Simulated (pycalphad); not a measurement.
Source of the numbers: pycalphad with the COST 507 light-alloy database (1999); pressure 1 atm. The database dates from 1999; later assessments differ in places, in temperatures and in the compounds included. Diffusion is slow at the low end, where real alloys seldom reach equilibrium.

**Cu-17.6Cr (at.%): equilibrium cooling sequence**

```csv
T (K),phases above,phases below
1744.3,LIQUID,BCC_A2 + LIQUID
1347 ± 3,BCC_A2 + LIQUID,BCC_A2 + FCC_A1
```

Changes were sought between steps of 75 K, so a narrower field can be missed.

FCC_A1 is fcc; BCC_A2 is bcc.
